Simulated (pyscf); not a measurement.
Optimised with ωB97X-D3(BJ)/def2-SVP in PySCF.

Problem. How much does it cost (ΔH, 298 K, ωB97M-D3(BJ)/def2-TZVP) to split O=Ga–F at its F–Ga bond into [O=Ga]• + F•?

Solution. F–Ga to [O=Ga]• + F•: 107.5 kcal/mol. The 7 functionals that were run give +104.9 (B3LYP-D3(BJ)) to +112.9 kcal/mol (PBE). The radicals are drawn with the spin at the cut bond; how far it spreads was not checked. Left out: the spin-orbit lowering of F. The term symbol of open-shell O=Ga was not checked; spin-orbit terms are left out. Elements up to Kr have no core potential and no relativistic terms here.
